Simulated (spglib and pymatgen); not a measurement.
Simulated powder pattern, Fe Kα, λ = 1.93735 Å (kinematic, ideal powder, no thermal factors, no anomalous dispersion; the 14 strongest lines at most, above 1 %, up to 2θ = 90°):

```json
[
 {"2θ (°)": "23.10", "I/Imax (%)": "12"},
 {"2θ (°)": "30.82", "I/Imax (%)": "100"},
 {"2θ (°)": "41.41", "I/Imax (%)": "71"},
 {"2θ (°)": "44.15", "I/Imax (%)": "23"},
 {"2θ (°)": "50.40", "I/Imax (%)": "7.1"},
 {"2θ (°)": "55.87", "I/Imax (%)": "4.5"},
 {"2θ (°)": "60.26", "I/Imax (%)": "5.7"},
 {"2θ (°)": "62.13", "I/Imax (%)": "56"},
 {"2θ (°)": "64.21", "I/Imax (%)": "14"},
 {"2θ (°)": "72.91", "I/Imax (%)": "13"},
 {"2θ (°)": "73.59", "I/Imax (%)": "3.2"},
 {"2θ (°)": "79.34", "I/Imax (%)": "17"},
 {"2θ (°)": "81.88", "I/Imax (%)": "12"},
 {"2θ (°)": "90.00", "I/Imax (%)": "12"}
]
```

Question: To which candidate does the pattern belong?
A. KNdO2, P6₃/mmc (No. 194), a = b = 3.6148 Å, c = 12.5369 Å, α = β = 90.00°, γ = 120.00°
B. Nd2(SO4)3, C2/c (No. 15), a = 21.5014 Å, b = 6.6863 Å, c = 6.9172 Å, α = γ = 90.00°, β = 107.11°
C. PrAsO4, I4₁/amd, origin choice 1 (No. 141), a = b = 7.3392 Å, c = 6.5103 Å, α = β = γ = 90.00°
D. NdAsO4, I4₁/amd, origin choice 1 (No. 141), a = b = 7.2903 Å, c = 6.4693 Å, α = β = γ = 90.00°

Answer: D, NdAsO4, I4₁/amd, origin choice 1 (No. 141), a = b = 7.2903 Å, c = 6.4693 Å, α = β = γ = 90.00°

Other candidates: KNdO2, DFT-relaxed, Materials Project mp-768864; PrAsO4, DFT-relaxed, Materials Project mp-768863; Nd2(SO4)3, DFT-relaxed, Materials Project mp-29265.

Coordinates from mp-755357 of the Materials Project (computed, not measured). (spglib and pymatgen; tolerance 0.01 Å.)
